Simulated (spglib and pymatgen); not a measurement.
# RbMgAlF₆ structure problem

```cif
data_Al4F24Mg4Rb4
_chemical_formula_sum 'Rb4 Mg4 Al4 F24'
_space_group_name_H-M_alt 'Imma'
_space_group_IT_number 74
_space_group_name_Hall '-I 2b 2'
_cell_length_a 7.11067
_cell_length_b 7.22095
_cell_length_c 10.10805
_cell_angle_alpha 90.000
_cell_angle_beta 90.000
_cell_angle_gamma 90.000
loop_
_atom_site_label
_atom_site_type_symbol
_atom_site_symmetry_multiplicity
_atom_site_Wyckoff_symbol
_atom_site_fract_x
_atom_site_fract_y
_atom_site_fract_z
_atom_site_occupancy
Rb1 Rb 4 e 0.00000 0.25000 0.13087 1
Mg1 Mg 4 b 0.00000 0.00000 0.50000 1
Al1 Al 4 d 0.25000 0.25000 0.75000 1
F1 F 4 e 0.00000 0.75000 0.19725 1
F2 F 4 e 0.00000 0.25000 0.41889 1
F3 F 16 j 0.20517 0.07161 0.62823 1
```

**Question.** Treat the ions as point charges Rb +1, Mg +2, Al +3, F -1: what are the Madelung potentials and the lattice sum per formula unit?

**Answer.** Ewald energy -113.90 eV per RbMgAlF6 (-10990 kJ/mol). Potentials: Rb (4e) -8.98 V, Mg (4b) -22.49 V, Al (4d) -31.76 V, F (4e at 0.000, 0.750, 0.197) 15.18 V, F (4e at 0.000, 0.250, 0.419) 10.68 V, F (16j) 13.17 V (zero of potential: the cell average). This is the point-charge term alone, without repulsion, polarisation or covalency.

The structure is the DFT-relaxed one (GGA, GGA+U or r2SCAN) of Materials Project entry mp-1219581. (spglib and pymatgen; tolerance 0.01 Å.)
